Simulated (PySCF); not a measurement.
The same gas-phase reaction for F, Cl, Br, I:
- 2 SiF2 + 2 O → SiF4 + SiO2
- 2 SiCl2 + 2 O → SiCl4 + SiO2
- 2 SiBr2 + 2 O → SiBr4 + SiO2
- 2 SiI2 + 2 O → SiI4 + SiO2

Energies from PySCF, thermal terms from the rigid-rotor harmonic-oscillator model, ideal gas at 1 bar. † marks an energy on the PBE0/def2-TZVP geometry and frequencies. CCSD(T) freezes the core. Open shells (unrestricted): O (multiplicity 3); the rest are closed-shell singlets. Spin-orbit splitting is ignored; it lowers the true energy and changes the entropy of O. I: scalar-relativistic def2 core potential, no spin-orbit coupling. Br: all electrons, no relativistic terms. CCSD(T) isn't extrapolated to the basis-set limit. Warning, large T1 diagnostic: SiO2 (CCSD(T)/def2-SVP†).

ΔH°(298 K) in kJ, by level:

```csv
level,F,Cl,Br,I
ωB97M-V/def2-TZVP†,?,-1071.9,-1058.1,-1057.5
ωB97X-V/def2-TZVP†,?,-1091.1,-1078.2,-1078.7
r2SCAN/def2-TZVP†,?,-1116.0,-1092.5,-1077.3
HF/def2-TZVP†,?,-607.1,-583.2,-572.6
CCSD(T)/def2-SVP†,?,-959.3,-929.7,-918.2
PBE0/def2-QZVP†,-1083.7,-1057.8,-1038.0,-1027.4
```

Q: Some entries are withheld; supply them.

A: 
- ωB97M-V/def2-TZVP†, F: -1080.2
- ωB97X-V/def2-TZVP†, F: -1094.6
- r2SCAN/def2-TZVP†, F: -1147.3
- HF/def2-TZVP†, F: -652.0
- CCSD(T)/def2-SVP†, F: -969.3
